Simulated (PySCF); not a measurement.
Gas-phase reaction: 2 GeH3F + CH3GeH3 + CF4 → 3 GeH2F2 + 2 CH3

Energies from PySCF, thermal terms from the rigid-rotor harmonic-oscillator model, ideal gas at 1 bar. † marks an energy on the PBE0/def2-TZVP geometry and frequencies; other levels use their own. CCSD(T) freezes the core. 6-31G* has spherical d functions here. Open shells (unrestricted): CH3 (multiplicity 2); the rest are closed-shell singlets. B3LYP is the form with VWN-RPA correlation. Ge: all electrons, no relativistic terms. GeH2F2: computed as isolated molecules; such fragments, hydroxides, amides, oligomers or adducts are transient or little studied in the gas. CCSD(T) isn't extrapolated to the basis-set limit; its ΔH°(298 K) is 20.6 kJ in def2-SVP and -31.3 kJ in def2-TZVPP. The harmonic model lacks anharmonicity and excited electronic states, which grow with temperature; levels with a mode under 35 cm⁻¹ are left out. Internal rotation in CH3GeH3 is treated as a harmonic vibration of one conformer, which makes the entropy rough.

ΔH° and ΔS° at 298 K: B3LYP/6-31G* 25 kJ, 187 J/K; B3LYP/def2-TZVP† -48 kJ, 187 J/K; CCSD(T)/def2-SVP† 21 kJ, 187 J/K; CCSD(T)/def2-TZVPP† -31 kJ, 187 J/K.

Question: With the heat capacities included, give log10 K (1 bar) at 600, 800, 1200, 1400, 1600 K from B3LYP/6-31G*, B3LYP/def2-TZVP†, CCSD(T)/def2-SVP†, CCSD(T)/def2-TZVPP†.

Answer: 
| T (K) | B3LYP/6-31G* | B3LYP/def2-TZVP† | CCSD(T)/def2-SVP† | CCSD(T)/def2-TZVPP† |
|---|---|---|---|---|
| 600 | 7.8 | 14.1 | 8.1 | 12.7 |
| 800 | 8.4 | 13.2 | 8.7 | 12.1 |
| 1200 | 8.9 | 12.1 | 9.1 | 11.4 |
| 1400 | 9.1 | 11.8 | 9.2 | 11.2 |
| 1600 | 9.1 | 11.5 | 9.3 | 11.0 |
